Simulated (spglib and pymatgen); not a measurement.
Total pair distribution g(r) of the ideal crystal, all pairs weighted alike, broadened by a Gaussian of σ = 0.08 Å:

```
r (Å) | g(r)
      2.1 |  0.00
      2.2 |  0.05
      2.3 | ####### 1.03
      2.4 | ############################## 4.41
      2.5 | ############################## 4.39
      2.6 | ####### 1.05
      2.7 |  0.06
      2.8 |  0.00
      2.9 |  0.00
      3.0 |  0.01
      3.1 | # 0.13
      3.2 | ### 0.49
      3.3 | ####### 1.00
      3.4 | ############## 2.08
      3.5 | ################# 2.43
      3.6 | ############## 2.01
      3.7 | ####### 1.09
      3.8 | ##### 0.76
      3.9 | ######### 1.36
      4.0 | ######### 1.27
      4.1 | ### 0.45
      4.2 | ##### 0.75
      4.3 | ########### 1.57
      4.4 | ############# 1.98
      4.5 | ######### 1.26
      4.6 | ## 0.27
      4.7 | # 0.09
      4.8 | #### 0.62
      4.9 | ######## 1.13
      5.0 | ### 0.49
      5.1 | # 0.07
      5.2 | ## 0.32
      5.3 | ######## 1.24
      5.4 | ########## 1.47
      5.5 | #### 0.61
      5.6 | ###### 0.83
      5.7 | ############# 1.96
      5.8 | ########## 1.47
      5.9 | #### 0.58
      6.0 | ###### 0.84
```

Task: Pick the candidate that matches the pair distribution.
(A) Sb2Se3, Pnma (No. 62), a = 12.3621 Å, b = 4.0016 Å, c = 11.7136 Å, α = β = γ = 90.00°
(B) NiSe2, Pnnm (No. 58), a = 4.8922 Å, b = 5.9887 Å, c = 3.6499 Å, α = β = γ = 90.00°
(C) TiNi, P-3 (No. 147), a = b = 7.2189 Å, c = 5.3125 Å, α = β = 90.00°, γ = 120.00°
(D) SeO2, P4₂/mbc (No. 135), a = b = 8.3719 Å, c = 5.0826 Å, α = β = γ = 90.00°

Result: B, NiSe2, Pnnm (No. 58), a = 4.8922 Å, b = 5.9887 Å, c = 3.6499 Å, α = β = γ = 90.00°

Other candidates: TiNi, DFT-relaxed, Materials Project mp-2716; SeO2, DFT-relaxed, Materials Project mp-726; Sb2Se3, DFT-relaxed, Materials Project mp-2160.

Coordinates from mp-1071078 of the Materials Project (computed, not measured). Analysis: spglib and pymatgen, 0.01 Å.
